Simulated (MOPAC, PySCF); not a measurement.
C2H3GeN, SMILES `[CH3][Ge][C]#N` (lower singlet), neutral singlet in the gas phase. This singlet lies 1.49 eV below the relaxed triplet at the level B3LYP-D3(BJ)/def2-TZVP (PySCF).

Cartesian coordinates (Å):
```xyz
7

C     -1.0594     0.0086     0.0129
Ge     0.3481    -0.6139    -1.2603
C      1.8520    -0.0458    -0.0772
N      2.7902     0.2543     0.5294
H     -0.9348     1.0782     0.2033
H     -2.0569    -0.1800    -0.3806
H     -0.9393    -0.5014     0.9726
```
Charge 0, spin multiplicity 1.

All levels are single points at this geometry (B3LYP-D3(BJ)/def2-TZVP); Pople sets use spherical d functions. Orbital energies aren't observables, and empty levels follow the basis.

AM1 in MOPAC gives HOMO (eV) = -8.79.

Q: Estimate the HOMO (eV) from each of these levels: B3LYP-D3(BJ)/def2-TZVP in PySCF; B3LYP/3-21G in PySCF; B3LYP/6-31G* in PySCF; PBE/6-31G* in PySCF; HF/STO-3G in PySCF.

A: 
| level | HOMO (eV) |
|---|---|
| B3LYP-D3(BJ)/def2-TZVP in PySCF | -7.24 |
| B3LYP/3-21G in PySCF | -6.82 |
| B3LYP/6-31G* in PySCF | -7.05 |
| PBE/6-31G* in PySCF | -6.15 |
| HF/STO-3G in PySCF | -7.25 |
